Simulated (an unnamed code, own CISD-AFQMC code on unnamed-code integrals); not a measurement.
CH2OS, SMILES `O=CS` (O–C–S–H torsion 0°) (charge 0, multiplicity 1).

Cartesian coordinates (Å):
SMILES: O=CS
```xyz
5

O     -1.0368    -0.5433    -0.7807
C     -0.5356     0.1965     0.0110
S      1.1592     0.1917     0.5117
H     -1.0914     0.9938     0.5378
H      1.5046    -0.8387    -0.2799
```
Charge 0, multiplicity 1.

Frozen-core energies in cc-pVTZ from the unnamed code at a geometry from PBE0-D3(BJ)/def2-TZVP; the HF reference has <S^2> = 0.00 and the T1 diagnostic is 0.017.

| level | energy (Ha) |
|---|---|
| HF | -511.47530 |
| MP2 | -512.04219 |
| CCSD | -512.06214 |
| CCSD(T) | -512.08970 |

Question: Estimate the energies of CCSDT, phaseless AFQMC, CISD trial (own CISD-AFQMC code on the unnamed code integrals; ±0.40 mHa) and CCSDT(Q), and give each level's difference from CCSDT(Q).

Answer: 
| level | energy (Ha) | difference from CCSDT(Q) (mHa) |
|---|---|---|
| MP2 | -512.04219 | 49.86 |
| CCSD | -512.06214 | 29.92 |
| CCSD(T) | -512.08970 | 2.36 |
| CCSDT | -512.09030 | 1.75 |
| phaseless AFQMC, CISD trial (own CISD-AFQMC code on the unnamed code integrals; ±0.40 mHa) | -512.09143 | 0.63 |
| CCSDT(Q) | -512.09205 | 0.00 |
